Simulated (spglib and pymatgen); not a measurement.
```
CELL_PARAMETERS angstrom
      0.00000     4.77998     4.77998
      4.77998     0.00000     4.77998
      4.77998     4.77998     0.00000
ATOMIC_POSITIONS crystal
  Cs 0.75000 0.75000 0.75000
  Cs 0.25000 0.25000 0.25000
  Tl 0.50000 0.50000 0.50000
  Tl 0.00000 0.00000 0.00000
  F  0.77234 0.22766 0.22766
  F  0.22766 0.77234 0.77234
  F  0.22766 0.77234 0.22766
  F  0.77234 0.22766 0.77234
  F  0.22766 0.22766 0.77234
  F  0.77234 0.77234 0.22766
```

Question: Write the same structure as an XYZ file.

Answer: 
```xyz
10
Lattice="0.0000 4.7800 4.7800 4.7800 0.0000 4.7800 4.7800 4.7800 0.0000" Properties=species:S:1:pos:R:3 pbc="T T T"
Cs     7.1700     7.1700     7.1700
Cs     2.3900     2.3900     2.3900
Tl     4.7800     4.7800     4.7800
Tl     0.0000     0.0000     0.0000
F      2.1764     4.7800     4.7800
F      7.3835     4.7800     4.7800
F      4.7800     2.1764     4.7800
F      4.7800     7.3835     4.7800
F      4.7800     4.7800     2.1764
F      4.7800     4.7800     7.3835
```

The structure is the DFT-relaxed one (GGA, GGA+U or r2SCAN) of Materials Project entry mp-1078203. Analysis: spglib and pymatgen, 0.01 Å.
